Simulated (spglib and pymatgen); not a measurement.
```
CELL_PARAMETERS angstrom
      3.85037     0.00000     0.00000
      0.00000     3.85037     0.00000
      0.00000     0.00000     3.85037
ATOMIC_POSITIONS crystal
  Co 0.00000 0.00000 0.00000
  Pd 0.00000 0.50000 0.50000
  Pd 0.50000 0.00000 0.50000
  Pd 0.50000 0.50000 0.00000
```

**Question.** Compute the reciprocal basis b1, b2, b3 (a_i·b_j = 2π δ_ij).

**Answer.** rows in 1/Å:
```
1.6318  0.0000  0.0000
0.0000  1.6318  0.0000
0.0000  0.0000  1.6318
```

Zone volume 4.345 Å⁻³.

**Question.** Reduce the Γ-centred 6×6×6 Monkhorst–Pack mesh by symmetry and time reversal: how many points are left?

**Answer.** 20 of 216.

The structure is the DFT-relaxed one (GGA, GGA+U or r2SCAN) of Materials Project entry mp-1183687. (spglib and pymatgen; tolerance 0.01 Å.)
